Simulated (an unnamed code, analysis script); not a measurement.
**Straining MnPd: anisotropy against c/a**

How does the magnetocrystalline anisotropy of MnPd follow c/a at fixed volume?

Method: LDA, PAW set soft_1 (files made for PBE), in the unnamed code.

## (1) Starting point

Symmetry: P4/mmm, No. 123, tetragonal system. Conventional cell: a = 3.198 Å, b = 3.198 Å, c = 2.942 Å, α = 90.00°, β = 90.00°, γ = 90.00°. Nearest to Mn lie 8 Pd at 2.70 Å and 2 Mn at 2.94 Å. Pd has 8 Mn at 2.70 Å and 2 Pd at 2.94 Å nearest. Farther neighbours are not listed.

The cell comes from the Materials Project, a database of computed structures, and the real compound, where it exists, may take another one.

This is the database's cell with c/a scaled by 0.92 at fixed volume.

## (2) The first member, moments along [001]

A collinear run gave the moments typed here. Each cell is then solved with spin–orbit coupling for two directions of the moments, alike in all else.

Contents of input.yaml:

```yaml
crystal:
  lattice:
    - [3.19778, 0.0, 0.0]
    - [0.0, 3.19778, 0.0]
    - [0.0, 0.0, 2.941958]
  atoms:
    - { symbol: Mn, position: [0.0, 0.0, 0.0], spin: 3.85, spin_axis: [0.0, 0.0, 1.0] }
    - { symbol: Pd, position: [0.5, 0.5, 0.5], spin: 0.37, spin_axis: [0.0, 0.0, 1.0] }
kpoints:
  mp_grid: { grid: [17, 17, 15] }
hamiltonian:
  xc: lda
  pseudopotentials: { kind: paw_fr, paw: { folder: soft_1 }, xc_functional: pbe }
scf:
  occupations: { method: fermi_dirac, width: 0.05 }
  max_iter: 120
  convergence: { dr2_threshold: 1.0e-08 }
  lower_state_search: "off"
basis:
  ecutwfc: 420.0
magnetization:
  noncollinear: true
  spin_orbit: true
output:
  hubbard: { sites: [{ species: Mn, l: d }, { species: Pd, l: d }] }
```

Run with:

```
$ dft run input.yaml --threads 1 --pin off --max-ram 2048MiB --backend cpu --events-out ev --progress --plain --runs-dir out
```

Numbers of over 12 decimals in the logs are rounded to 6 here.

What it wrote:

```text
Engine: dft, aarch64-unknown-linux-gnu
Pseudopotentials: kind: paw_fr
Pseudopotential: Mn, paw, valence charge 15, recommended cutoff 420 eV (normal), soft_1/Mn.paw
Pseudopotential: Pd, paw, valence charge 18, recommended cutoff 420 eV (normal), soft_1/Pd.paw
Functional definition: SPW92
  exchange = slater_x
  correlation = pw_c
Crystal: 2 atoms, lattice volume = 30.084 Å³
Basis set: ecut = 420 eV, 577 PW (Γ)
Bands: 42, of which v1, the nominal top of the filled ones, is band 33 counted from 1 (32 counted from 0)
Symmetry: 8 space group operations + 8 with time reversal
Magnetic group: BNS 123.345 (UNI 1005), of the structure as read, at distance tolerance 3.1e-5 Å
k-points: 360 of 4335 (time reversal used)
Projection manifold: j_resolved (fully-relativistic pseudo-atomic orbitals)
Non-local potential: Mn, projectors of the file, resolved by j, l = 0: 3, l = 1: 4, l = 2: 6, l = 3: 2
Non-local potential: Pd, projectors of the file, resolved by j, l = 0: 2, l = 1: 4, l = 2: 4, l = 3: 2
PAW form: soft (Blöchl's): semilocal exchange-correlation on the pseudo side does not see the compensation charge
PAW frozen core: Mn, regenerated for the run's functional, and the local potential with it (the file was generated under x = pbe(κ = 0.804, μ = 0.219515), c = pbe(β = 0.066725))
PAW frozen core: Pd, regenerated for the run's functional, and the local potential with it (the file was generated under x = pbe(κ = 0.804, μ = 0.219515), c = pbe(β = 0.066725))
PAW one-centre angular grid: Mn, 590 points (default); XC on 64 Gauss nodes
PAW one-centre angular grid: Pd, 590 points (default); XC on 64 Gauss nodes
Initial density: superposition of atomic densities (chi_scale 0.1, normalization cell)
Starting moments: Σ|m| = 4.22 μB on 2 of 2 sites
Initial wavefunctions: pseudopotential atomic-orbital guess
Functional: x = slater, c = lda
SCF iter   1: F=—  HF=-10694.841927 eV  |F-HF|=—  |Δ(HF+E_count)|=         —  Δρ=5.19e-1  dr2=1.18e2  dr2_m=4.80e0  ethr=3.10e-3  |M|=2.12e0 ∫|m|=2.15e0 μB  |m|>n=0.0e0 m-floor=0.0e0 τ_xc=5.7e-48  β_m=0.30  ⟨swp⟩=8.7  Hψ=75716  notcnv=0  defer=17
preconditioner: auto → none  [metal: Δε(μ)=0.003 eV  Ē_g=5.885 eV  σ=0.050 eV  W_gap=0.01  n_scr=6 (ndim 8)  ℏωp=27.9 eV  f_vac=0.000  D(μ)=4.42/eV (n_scr^D=80)  sad-step TF]
SCF iter   2: F=—  HF=-10690.548415 eV  |F-HF|=—  |Δ(HF+E_count)|=    4.29e0  Δρ=3.00e-1  dr2=2.36e1  dr2_m=6.09e-1  ethr=3.10e-3  |M|=2.99e0 ∫|m|=3.00e0 μB  |m|>n=0.0e0 m-floor=0.0e0 τ_xc=8.6e-20  β_m=0.30  ⟨swp⟩=4.1  Hψ=39777  notcnv=0  defer=236
[...]
SCF iter  12: F=—  HF=-10687.766618 eV  |F-HF|=—  |Δ(HF+E_count)|=   1.48e-5  Δρ=1.12e-4  dr2=4.16e-7  dr2_m=8.60e-7  ethr=1.99e-7  |M|=4.38e0 ∫|m|=4.42e0 μB  |m|>n=0.0e0 m-floor=0.0e0 τ_xc=1.0e-19  β_m=0.63  ⟨swp⟩=2.0  Hψ=19977  notcnv=0  defer=653
SCF iter  13: F=—  HF=-10687.766619 eV  |F-HF|=—  |Δ(HF+E_count)|=   1.16e-6  Δρ=1.86e-5  dr2=4.06e-9  dr2_m=2.39e-8  ethr=3.03e-11  |M|=4.38e0 ∫|m|=4.42e0 μB  |m|>n=0.0e0 m-floor=0.0e0 τ_xc=9.9e-20  β_m=0.80  ⟨swp⟩=7.6  Hψ=55582  notcnv=0
SCF iter  14: F=-10687.766619 eV  HF=-10687.766619 eV  |F-HF|=3.70e-9  |Δ(HF+E_count)|=   1.04e-8  Δρ=3.70e-6  dr2=3.87e-9  dr2_m=9.52e-10  ethr=1.23e-11  |M|=4.38e0 ∫|m|=4.42e0 μB  |m|>n=0.0e0 m-floor=0.0e0 τ_xc=9.9e-20  ⟨swp⟩=2.5  Hψ=28795  notcnv=0
SCF 1 converged in 14 iterations: F = -10687.766619 eV  dr2 = 3.87e-9
[...]
SCF converged after 14 iterations
Magnetization: |M| = 4.3826 μB,  M = (+0.0000, -0.0000, +4.3826) μB
Absolute magnetization: 4.4170 μB (∫|m|, with the PAW one-centre terms)
  site 0: m = (+0.0000, -0.0000, +3.8480) μB, |m| = 3.8480 μB  (R = 1.11 Å)
  site 1: m = (-0.0000, -0.0000, +0.3679) μB, |m| = 0.3679 μB  (R = 1.11 Å)
Free energy (F): -10687.766619 eV
Harris-Foulkes:  -10687.766619 eV  (|F-HF|=3.70e-9)
Internal energy: -10687.757095 eV  (E = F + TS)
E sigma→0 (E₀):  -10687.761857 eV
Entropy (-TS):   -0.009524 eV (-4.762 meV/atom)
Fermi energy:    16.703832 eV
--- Per-component energies (eV) ---
  E_band       = -412.862633
  E_kinetic    = 761.844974
  E_local      = -4044.620497  (includes V_loc(G=0)·N_el)
  E_nonlocal   = 841.261098
  E_hartree    = 1560.211340
  E_xc         = -244.418536
  E_vxc        = -312.022292  (∫ρ·V_xc dr)
  E_paw        = -4955.653175  (= ΣΔE_a)
  E_vpaw       = -779.749218  (= ΣTr[D̂ρ^β])
  E_aug_tail   = 0.000277  (compensation charges beyond the density's cutoff)
  E_ewald      = -4607.452482
  E_core_change = 1.069905  (= ΣΔE_core)
  E_smearing   = -0.009524  (= −TS)
  E_closure    = 0.000000  (closes the sum)
  Σ components = -10687.766619   (vs F -10687.766619, Δ=0.00e0)
--- Band table (eV; the first three rows and the last of 360) ---
  k-point 0: bands = [... 29 lower, 15.3059, 15.9075, 16.0357, 16.1212, 17.4562, 17.9908, 18.8575, 18.9286, ... 5 higher]
  k-point 1: bands = [... 29 lower, 15.2656, 15.8085, 15.9360, 16.0885, 17.4894, 17.9498, 18.7449, 18.8189, ... 5 higher]
  k-point 2: bands = [... 29 lower, 15.1467, 15.5477, 15.6723, 15.9922, 17.5824, 17.8306, 18.4661, 18.5434, ... 5 higher]
  k-point 359: bands = [... 29 lower, 15.3825, 15.4611, 15.8080, 15.9056, 16.1543, 18.9288, 19.0977, 22.6476, ... 5 higher]
--- Occupation matrices: 2 shells (Löwdin-built; ε = 2.00e-2, provisional) ---
  Mn0 d_3D: site group D4h (4/mmm)
  Mn0 d_3D spinor Tr n = 5.6490  λ = 0.085 0.099 0.195 0.199 0.215 0.962 0.964 0.965 0.979 0.986  [2× z2 0.50 (Eg 1.00) E1/2g(0.50) | 3× xz 0.33 (T2g 1.00) E3/2g(0.67) | 5× xz 0.20 (T2g 0.60) E3/2g(0.60)]
  Pd1 d_4D: site group D4h (4/mmm)
  Pd1 d_4D spinor Tr n = 9.4051  λ = 0.876 0.895 0.915 0.918 0.924 0.964 0.967 0.971 0.985 0.990  [2× z2 0.49 (Eg 0.84) E1/2g(0.50) | 3× xz 0.33 (T2g 0.90) E3/2g(0.67) | 5× x2-y2 0.20 (T2g 0.60) E3/2g(0.60)]
  Tr n, λ and their labels are of the run-group-symmetrised matrices; stabiliser: 16 of 32 elements of G0×{1,Θ} (closed), max defect 4.7e-15 at τ = 4.2e-3
```

It took 3.7 min on 1 thread of Arm Neoverse V1, shared host; peak memory 0.96 GiB.

The column dr2 measures how far the density is from self-consistency, as an energy; F and HF (Harris–Foulkes) agree once it is small.

## (3) The first member, moments along [100]

input.yaml, the sections that differ from step 2:

```yaml
crystal:
  lattice:
    - [3.19778, 0.0, 0.0]
    - [0.0, 3.19778, 0.0]
    - [0.0, 0.0, 2.941958]
  atoms:
    - { symbol: Mn, position: [0.0, 0.0, 0.0], spin: 3.85, spin_axis: [1.0, 0.0, 0.0] }
    - { symbol: Pd, position: [0.5, 0.5, 0.5], spin: 0.37, spin_axis: [1.0, 0.0, 0.0] }
# kpoints, hamiltonian, scf, basis, magnetization, output: as in step 2
```

What it wrote:

```text
[...]
Crystal: 2 atoms, lattice volume = 30.084 Å³
Basis set: ecut = 420 eV, 577 PW (Γ)
Bands: 42, of which v1, the nominal top of the filled ones, is band 33 counted from 1 (32 counted from 0)
Symmetry: 4 space group operations + 4 with time reversal
[...]
k-points: 648 of 4335 (time reversal used)
Projection manifold: j_resolved (fully-relativistic pseudo-atomic orbitals)
[...]
Mn0 d_3D: site group D4h (4/mmm)
  Mn0 d_3D spinor Tr n = 5.6490  λ = 0.085 0.099 0.197 0.197 0.215 0.962 0.964 0.964 0.979 0.986  [2× x2-y2 0.50 (Eg 1.00) E3/2g(0.50) | 3× xy 0.33 (T2g 1.00) E3/2g(0.67) | 5× xy 0.20 (T2g 0.60) E3/2g(0.60)]
  Pd1 d_4D: site group D4h (4/mmm)
  Pd1 d_4D spinor Tr n = 9.4051  λ = 0.875 0.899 0.908 0.922 0.923 0.965 0.968 0.970 0.985 0.990  [z2 0.96 (Eg 0.96) E1/2g(0.99) | 4× xy 0.26 (T2g 0.75) E3/2g(0.77) | 5× x2-y2 0.20 (T2g 0.59) E3/2g(0.58)]
[...]
[key lines of the parts left out:]
SCF converged after 15 iterations
Magnetization: |M| = 4.3831 μB,  M = (+4.3831, -0.0000, -0.0000) μB
Free energy (F): -10687.766504 eV
Fermi energy:    16.704264 eV
```

It took 7.6 min on 1 thread; peak memory 1.4 GiB.

The energy lies 0.115 meV above that of the step before.

## (4) The series

The other members take other factors on c/a at fixed volume, with fractional positions and mesh kept. ΔE = E([100]) − E([001]), so ΔE > 0 favours [001]; 1 meV/Å³ is 160.2 MJ/m³.

```tsv
factor on c/a	mesh	ΔE (meV a cell)	K (MJ/m³)	ΔE at zero smearing (meV)	net spin moment (μB)	d orbital moment of the cell, first less second direction (μB)
0.92	17×17×15	0.115	0.613	0.117	4.38	-0.0014
0.96	17×17×15	0.0957	0.510	0.105	4.40	-0.0013
1.04	17×17×15	-0.0903	-0.481	-0.0919	4.39	0.0009
1.08	17×17×15	-0.139	-0.739	-0.153	4.39	0.0029
1.13	17×17×15	-0.071	-0.378	-0.0665	4.40	0.0048
1.18	17×17×15	-0.0049	-0.0261	-0.00460	4.37	0.0054
```

ΔE is a difference of free energies at a smearing of 0.05 eV.

## (5) What came out

* ΔE at 0.92: 0.115 meV
* ΔE at 1.18: -0.0049 meV
* most positive ΔE: 0.115 meV at 0.92

What this shows: ΔE runs from -0.139 to 0.115 meV a cell; no line is fitted. At 0.96, 1.04, 1.13 and 1.18 the sign is not resolved. The spin–orbit part favours [001] at 0.92. ΔE favours [100] at 1.08. Each point stands on one mesh, whose error is not tested. Magnetic dipole terms are not included. The parent cell is cubic, so ΔE vanishes at factor 1 by symmetry. Only parallel order was typed, so where the real system orders otherwise this state is hypothetical. The atoms were not relaxed. In doubt: the program's search for lower states was switched off, so that the typed alignment is kept; lower states may exist.

[Logs and program files are shortened in this print: banners, set-up blocks, solver, clock and traceback lines can be left out without a mark of their own.]

[Logs are printed without paths, hosts, clocks, repeated set-up lines and the standing remarks that a program may print on its own settings, such as how far it seeks lower states.]

[Hosts, paths, dates, database ids (printed as entryN), source tags and the programs' standing remarks are cut or masked in the printed files.]
